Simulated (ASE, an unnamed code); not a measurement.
A thermal frame of composition BeF2, cell Be24F48, prepared by a fast melt-quench [in the CHGNet run: no diffusion was seen (a glass or a viscous melt); mean temperature 579 K (target 550 K); density 1.85 g/cm³], from MD with the machine-learned potential CHGNet 0.3.0 in ASE at 550 K. Calculation: PBE (plane waves, PAW; the unnamed code).

- plane-wave cutoff = 420 eV
- k-points = Γ only
- Fermi-Dirac width = 0.047 eV
- spin = not polarised; no spin-orbit coupling

A check of the k-sampling: on the last frame of the same run a denser mesh moved the PBE forces by 0.001 eV/Å rms, the static pressure by -0.01 GPa and the free energy by 0 meV/atom.

```
CELL_PARAMETERS angstrom
     10.03702     0.00000     0.00000
      0.00000    10.03702     0.00000
      0.00000     0.00000    10.03702
ATOMIC_POSITIONS crystal
  Be 0.87345 0.72731 0.82982
  Be 0.45874 0.91279 0.97196
  Be 0.07484 0.33457 0.29050
  Be 0.60818 0.52845 0.45115
  Be 0.36103 0.41208 0.56038
  Be 0.60474 0.75656 0.75679
  Be 0.19826 0.56431 0.39524
  Be 0.05596 0.91951 0.21504
  Be 0.26078 0.48232 0.10171
  Be 0.11759 0.86258 0.73470
  Be 0.63002 0.86701 0.19723
  Be 0.67369 0.11448 0.05466
  Be 0.09024 0.84004 0.43029
  Be 0.41991 0.25909 0.77817
  Be 0.73498 0.51668 0.68384
  Be 0.52994 0.37396 0.03328
  Be 0.22183 0.05497 0.88788
  Be 0.41167 0.06018 0.53424
  Be 0.67703 0.58090 0.16511
  Be 0.86466 0.35375 0.14590
  Be 0.95440 0.11779 0.03025
  Be 0.26855 0.17147 0.40387
  Be 0.11666 0.71932 0.98967
  Be 0.56834 0.81227 0.48242
  F  0.46859 0.16242 0.65456
  F  0.95710 0.69012 0.96446
  F  0.28036 0.54766 0.52623
  F  0.26126 0.07650 0.52868
  F  0.52269 0.30486 0.90000
  F  0.42761 0.91194 0.50059
  F  0.30940 0.16610 0.84728
  F  0.16434 0.74998 0.84025
  F  0.38364 0.38895 0.10015
  F  0.58042 0.51190 0.04397
  F  0.28296 0.31815 0.48147
  F  0.27450 0.54534 0.25205
  F  0.17135 0.00041 0.76929
  F  0.62415 0.26427 0.11019
  F  0.09822 0.10352 0.97573
  F  0.95796 0.86059 0.33144
  F  0.41659 0.13453 0.37087
  F  0.63590 0.85288 0.63956
  F  0.95667 0.85464 0.78165
  F  0.62898 0.52613 0.30211
  F  0.92837 0.31492 0.28469
  F  0.25045 0.62193 0.01862
  F  0.82982 0.51361 0.14994
  F  0.73327 0.76416 0.86110
  F  0.16940 0.94408 0.33477
  F  0.50235 0.87982 0.12367
  F  0.88042 0.61226 0.71156
  F  0.96100 0.04311 0.17222
  F  0.48696 0.82354 0.84807
  F  0.11753 0.39837 0.11432
  F  0.36248 0.38976 0.71268
  F  0.52410 0.66865 0.46691
  F  0.75782 0.39251 0.74562
  F  0.80523 0.08903 0.98265
  F  0.69046 0.73512 0.15092
  F  0.50941 0.41705 0.52116
  F  0.14641 0.20744 0.31036
  F  0.56352 0.03951 0.95190
  F  0.73641 0.50239 0.51887
  F  0.63607 0.85584 0.36174
  F  0.08721 0.44623 0.39072
  F  0.59994 0.60782 0.70369
  F  0.92140 0.26625 0.04529
  F  0.12745 0.69665 0.39959
  F  0.12030 0.85717 0.58769
  F  0.31212 0.95212 0.98434
  F  0.68305 0.01841 0.18656
  F  0.10989 0.80474 0.11721
```

Task: Give the forces on all atoms (eV/Å), the static pressure (no kinetic part), the Kohn-Sham gap at the supercell's Γ point.

Result: 
```csv
atom,Fx Fy Fz
Be1,1.764 -0.471 -0.694
Be2,1.041 0.854 0.321
Be3,0.485 1.317 -0.534
Be4,-1.382 -0.272 0.759
Be5,0.343 1.399 0.272
Be6,0.453 0.448 0.691
Be7,0.204 -0.866 -0.364
Be8,-0.681 -0.134 1.135
Be9,-0.942 0.720 1.139
Be10,-1.703 -0.877 1.270
Be11,0.465 1.211 1.209
Be12,-1.406 -1.251 0.164
Be13,-0.074 0.345 -0.230
Be14,0.222 -0.326 0.013
Be15,1.180 0.559 -0.776
Be16,-0.817 -1.067 0.404
Be17,0.724 0.537 2.756
Be18,0.315 0.479 -0.378
Be19,0.487 -0.458 -0.483
Be20,0.520 2.052 1.345
Be21,-0.242 -0.643 0.555
Be22,0.496 0.733 0.499
Be23,0.075 -0.838 -0.746
Be24,-1.208 0.839 1.619
F25,-0.144 -0.598 -0.338
F26,0.522 -0.328 -0.205
F27,0.287 0.071 -0.215
F28,-1.049 0.627 0.288
F29,-0.903 -0.196 -1.594
F30,1.515 -0.470 0.461
F31,1.068 1.648 -0.009
F32,0.225 0.892 -0.368
F33,0.013 -0.327 -0.700
F34,1.572 1.513 0.857
F35,-0.548 -1.792 -0.932
F36,-0.220 0.044 0.827
F37,-0.843 -1.388 -1.831
F38,0.911 -0.454 -0.186
F39,-0.313 -0.185 -0.128
F40,0.617 -0.268 0.447
F41,-0.293 -0.013 0.510
F42,-0.551 -0.800 -1.212
F43,0.233 0.167 -0.421
F44,-0.055 -0.082 -1.377
F45,-2.050 -0.190 -1.212
F46,-0.914 -1.146 0.266
F47,-0.889 -1.667 -0.381
F48,-1.266 -0.058 -0.240
F49,-0.384 -0.391 -0.692
F50,-1.403 -0.733 -0.689
F51,-1.223 0.716 0.905
F52,1.118 -0.515 -0.800
F53,0.207 -0.695 -0.142
F54,1.053 0.348 1.053
F55,-0.048 -0.676 0.781
F56,0.407 -0.310 0.272
F57,-0.315 -0.648 0.713
F58,0.419 -0.466 -0.584
F59,0.427 -0.967 -0.091
F60,0.374 0.649 -0.975
F61,1.149 -0.925 0.172
F62,0.028 0.320 0.704
F63,0.558 0.576 0.680
F64,0.535 0.401 -1.102
F65,0.576 0.736 -0.092
F66,0.468 0.450 0.876
F67,-0.116 1.173 -0.293
F68,-0.034 0.087 -0.051
F69,-0.311 -0.428 -1.786
F70,-0.639 0.582 -0.712
F71,0.179 0.137 -0.763
F72,-0.269 1.286 0.362
```
* **static pressure (no kinetic part)**: -0.84 GPa
* **Kohn-Sham gap at the supercell's Γ point**: 5.71 eV
